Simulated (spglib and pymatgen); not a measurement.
```yaml
crystal:
  lattice:
    - [10.68855, -3.63564, 0.00000]
    - [10.68855, 3.63564, 0.00000]
    - [0.00000, 0.00000, 14.24567]
  atoms:
    - { symbol: Ba, position: [0.97977, 0.36939, 0.37078] }
    - { symbol: Ba, position: [0.02023, 0.63061, 0.62922] }
    - { symbol: Ba, position: [0.52023, 0.13061, 0.87078] }
    - { symbol: Ba, position: [0.47977, 0.86939, 0.12922] }
    - { symbol: Ba, position: [0.36939, 0.97977, 0.62922] }
    - { symbol: Ba, position: [0.63061, 0.02023, 0.37078] }
    - { symbol: Ba, position: [0.13061, 0.52023, 0.12922] }
    - { symbol: Ba, position: [0.86939, 0.47977, 0.87078] }
    - { symbol: Ba, position: [0.68434, 0.31566, 0.14773] }
    - { symbol: Ba, position: [0.31566, 0.68434, 0.85227] }
    - { symbol: Ba, position: [0.81566, 0.18434, 0.64773] }
    - { symbol: Ba, position: [0.18434, 0.81566, 0.35227] }
    - { symbol: Al, position: [0.91488, 0.91488, 0.00000] }
    - { symbol: Al, position: [0.08512, 0.08512, 0.00000] }
    - { symbol: Al, position: [0.58512, 0.58512, 0.50000] }
    - { symbol: Al, position: [0.41488, 0.41488, 0.50000] }
    - { symbol: Sb, position: [0.45909, 0.85825, 0.38071] }
    - { symbol: Sb, position: [0.54091, 0.14175, 0.61929] }
    - { symbol: Sb, position: [0.04091, 0.64175, 0.88071] }
    - { symbol: Sb, position: [0.95909, 0.35825, 0.11929] }
    - { symbol: Sb, position: [0.85825, 0.45909, 0.61929] }
    - { symbol: Sb, position: [0.14175, 0.54091, 0.38071] }
    - { symbol: Sb, position: [0.64175, 0.04091, 0.11929] }
    - { symbol: Sb, position: [0.35825, 0.95909, 0.88071] }
    - { symbol: Sb, position: [0.79793, 0.20207, 0.89892] }
    - { symbol: Sb, position: [0.20207, 0.79793, 0.10108] }
    - { symbol: Sb, position: [0.70207, 0.29793, 0.39892] }
    - { symbol: Sb, position: [0.29793, 0.70207, 0.60108] }
```

Give it as an XYZ file.


```xyz
28
Lattice="10.6885 -3.6356 0.0000 10.6885 3.6356 0.0000 0.0000 0.0000 14.2457" Properties=species:S:1:pos:R:3 pbc="T T T"
Ba    14.4206    -2.2191     5.2820
Ba     6.9565     2.2191     8.9637
Ba     6.9565    -1.4165    12.4048
Ba    14.4206     1.4165     1.8408
Ba    14.4206     2.2191     8.9637
Ba     6.9565    -2.2191     5.2820
Ba     6.9565     1.4165     1.8408
Ba    14.4206    -1.4165    12.4048
Ba    10.6885    -1.3404     2.1045
Ba    10.6885     1.3404    12.1412
Ba    10.6885    -2.2953     9.2273
Ba    10.6885     2.2953     5.0183
Al    19.5575     0.0000     0.0000
Al     1.8196     0.0000     0.0000
Al    12.5082     0.0000     7.1228
Al     8.8689     0.0000     7.1228
Sb    14.0805     1.4512     5.4235
Sb     7.2966    -1.4512     8.8222
Sb     7.2966     2.1844    12.5463
Sb    14.0805    -2.1844     1.6994
Sb    14.0805    -1.4512     8.8222
Sb     7.2966     1.4512     5.4235
Sb     7.2966    -2.1844     1.6994
Sb    14.0805     2.1844    12.5463
Sb    10.6886    -2.1663    12.8057
Sb    10.6885     2.1663     1.4400
Sb    10.6885    -1.4693     5.6829
Sb    10.6885     1.4693     8.5628
```

Structure: Materials Project mp-18439, relaxed with DFT. (spglib and pymatgen; tolerance 0.01 Å.)
